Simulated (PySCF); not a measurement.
Gas-phase reaction: InF₃ + 3 HF = InH₃ + 6 F

Method: PySCF energies (xtb for GFN2) plus ideal-gas RRHO corrections (1 bar). † marks an energy on the PBE0/def2-TZVP geometry and frequencies; other levels use their own. MP2 and CCSD(T) freeze the core. Open shells (unrestricted): F (multiplicity 2, electronic degeneracy 6); the rest are closed-shell singlets. GFN2 has no spin-polarisation term. Spin-orbit splitting is ignored; it lowers the true energy and changes the entropy of F. B3LYP is the form with VWN-RPA correlation. In: scalar-relativistic def2 core potential, no spin-orbit coupling. InH₃: computed as isolated molecules; such fragments, hydroxides, amides, oligomers or adducts are transient or little studied in the gas. MP2 isn't extrapolated to the basis-set limit; its ΔH°(298 K) is 2173.9 kJ in def2-SVP and 2324.8 kJ in def2-TZVPP. CCSD(T) isn't extrapolated to the basis-set limit; its ΔH°(298 K) is 2002.0 kJ in def2-SVP and 2144.3 kJ in def2-TZVPP. The harmonic model lacks anharmonicity and excited electronic states, which grow with temperature; levels with a mode under 35 cm⁻¹ are left out.

```csv
level,"ΔE electronic, kJ","ΔH°(298 K), kJ","ΔS°(298 K), J/K","ΔG°(1800 K), kJ"
B3LYP/def2-TZVP†,2174,2136,361,1453
BLYP/def2-TZVP†,2252,2213,361,1531
CCSD(T)/def2-SVP†,2041,2002,361,1319
GFN2-xTB,1982,1949,339,1310
M06-2X/def2-TZVP†,2240,2201,361,1518
MP2/def2-SVP†,2212,2174,361,1491
MP2/def2-TZVPP†,2363,2325,361,1642
PBE0/def2-TZVP,2163,2125,361,1442
r2SCAN/def2-TZVP†,2206,2168,361,1485
```
ΔH° is lowest at GFN2-xTB and highest at MP2/def2-TZVPP†. No reference value is set beside these.
